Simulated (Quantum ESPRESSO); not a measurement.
BaGaBO3F2, space group P6₃/m (No. 176):

```xyz
16
Lattice="4.9478 0.0000 0.0000 -2.4739 4.2849 0.0000 0.0000 0.0000 9.8662" Properties=species:S:1:pos:R:3 pbc="T T T"
Ba     0.0000     0.0000     0.0000
Ba     0.0000     0.0000     4.9331
Ga     0.0000     2.8566     2.4666
Ga     2.4739     1.4283     7.3997
B      2.4739     1.4283     2.4666
B      0.0000     2.8566     7.3997
O      3.0816     2.6710     2.4666
O     -0.6076     1.6140     7.3997
O     -0.7724     4.0042     7.3997
O      3.2463     0.2807     2.4666
O      1.0939     1.3332     2.4666
O      1.3800     2.9517     7.3997
F      0.0000     2.8566     4.4620
F      2.4739     1.4283     5.4042
F      2.4739     1.4283     9.3951
F      0.0000     2.8566     0.4711
```
The geometry is a computed Materials Project entry, not a measured one. It is BaGaBO3F2 in P6₃/m; whether this form has been observed was not checked. Stability against distortions was not tested.

```tsv
site	Wyckoff letter	site symmetry
Ba	b	-3
Ga	c	-6
B	d	-6
O	h	m
F	f	3
```

Cores are frozen. Against all-electron runs on small test molecules, this scheme's |Vzz| missed by −8 % on Ga, +19 % on B, −2 to +6 % on O, −6 to +4 % (−29 % in KF) on F.

Question: Where does symmetry force the field gradient to vanish or to be axial, and what does the PAW reconstruction of the field gradient on a scalar-relativistic PBE ground state (a modified build of Quantum ESPRESSO, JTH datasets) give?

Answer: 
```tsv
site	by symmetry	Vzz (a.u.)	η_Q
Ba	axial, η = 0 (an axis of order 3 or more)	under 0.02	–
Ga	axial, η = 0 (an axis of order 3 or more)	0.609	0.00
B	axial, η = 0 (an axis of order 3 or more)	0.315	0.00
O	η is free	0.753	0.06
F	axial, η = 0 (an axis of order 3 or more)	0.659	0.00
```
